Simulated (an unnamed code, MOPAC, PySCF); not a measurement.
Members of the series GeXY, Y = methyl; each row names its spin state. Isolated molecules, 0 K electronic values unless said otherwise. One relaxed conformer stands for each flexible species; it need not be the lowest. Strings in code marks are SMILES.

Quantity: adiabatic spin-state energy, in kJ/mol. HF references are unrestricted for open shells and restricted for singlets. The restricted reference of `[CH3][Ge][Cl]`, `[CH3][Ge][SiH3]`, `[C-]#[N+][Ge][CH3]`, `[CH3][Ge][AlH2]` and `[CH3][GeH]` is unstable towards unrestricted orbitals. Semi-empirical values (MOPAC) are differences of heats of formation.

Level 1: frozen-core CCSD(T)/cc-pVDZ // B3LYP-D3(BJ)/def2-TZVP (unnamed code)
Level 2: CAM-B3LYP/cc-pVTZ // B3LYP-D3(BJ)/def2-TZVP (unnamed code)
Level 3: B3LYP/6-31G* // B3LYP-D3(BJ)/def2-TZVP (PySCF)
Level 4: PM6 // B3LYP-D3(BJ)/def2-TZVP (MOPAC)

| species | level 1 | level 2 | level 3 | level 4 |
|---|---|---|---|---|
| `[CH3][Ge][AlH2]`: multiplicity 3 minus multiplicity 1 | ___ | 18.80 | 23.39 | -8.79 |
| `[CH3][Ge][CH]=O`: multiplicity 3 minus multiplicity 1 | 80.5 | 83.9 | 74.8 | 46.2 |
| `[CH3][Ge][Cl]`: multiplicity 3 minus multiplicity 1 | 166.9 | 180.1 | ___ | 145.8 |
| `[CH3][GeH]`: multiplicity 3 minus multiplicity 1 | 99.4 | ___ | 116.9 | 27.99 |
| `[CH3][Ge][SH]`: multiplicity 3 minus multiplicity 1 | ___ | 165.0 | 163.5 | 107.0 |
| `[CH3][Ge][SiH3]`: multiplicity 3 minus multiplicity 1 | 67.9 | 78.5 | 82.0 | ___ |
| `[C-]#[N+][Ge][CH3]`: multiplicity 3 minus multiplicity 1 | ___ | 174.2 | ___ | 129.2 |
| `[CH3][Ge][NH2]`: multiplicity 3 minus multiplicity 1 | 181.7 | 192.8 | 185.2 | ___ |

Q: Fill in the missing entries.

A: 
- `[CH3][Ge][AlH2]`: multiplicity 3 minus multiplicity 1, level 1: 10.84
- `[CH3][Ge][Cl]`: multiplicity 3 minus multiplicity 1, level 3: 177.3
- `[CH3][GeH]`: multiplicity 3 minus multiplicity 1, level 2: 114.8
- `[CH3][Ge][SH]`: multiplicity 3 minus multiplicity 1, level 1: 155.0
- `[CH3][Ge][SiH3]`: multiplicity 3 minus multiplicity 1, level 4: -35.68
- `[C-]#[N+][Ge][CH3]`: multiplicity 3 minus multiplicity 1, level 1: 160.8
- `[C-]#[N+][Ge][CH3]`: multiplicity 3 minus multiplicity 1, level 3: 169.9
- `[CH3][Ge][NH2]`: multiplicity 3 minus multiplicity 1, level 4: 141.2
